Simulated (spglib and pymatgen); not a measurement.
```
PrCd
1.0
    3.87493     0.00000     0.00000
    0.00000     3.87493     0.00000
    0.00000     0.00000     3.87493
Pr Cd
1 1
Direct
  0.50000   0.50000   0.50000
  0.00000   0.00000   0.00000
```

Compute the reciprocal basis b1, b2, b3 (a_i·b_j = 2π δ_ij).

rows in 1/Å:
```
1.6215  0.0000  0.0000
0.0000  1.6215  0.0000
0.0000  0.0000  1.6215
```

Zone volume 4.263 Å⁻³.

Reduce the Γ-centred 9×9×9 Monkhorst–Pack mesh by symmetry and time reversal: how many points are left?

35 of 729.

Give a standard band path and its points in this reciprocal basis.

One answer among several that fit: the path of Hinuma et al. (seekpath, lattice type cP2): Γ–X, X–M, M–Γ, Γ–R, R–X, R–M.

```json
[
 {"point": "Γ", "k1": "0.0000", "k2": "0.0000", "k3": "0.0000"},
 {"point": "X", "k1": "0.0000", "k2": "0.5000", "k3": "0.0000"},
 {"point": "M", "k1": "0.5000", "k2": "0.5000", "k3": "0.0000"},
 {"point": "R", "k1": "0.5000", "k2": "0.5000", "k3": "0.5000"}
]
```

Coordinates from mp-646 of the Materials Project (computed, not measured). Worked out with spglib and pymatgen to 0.01 Å.
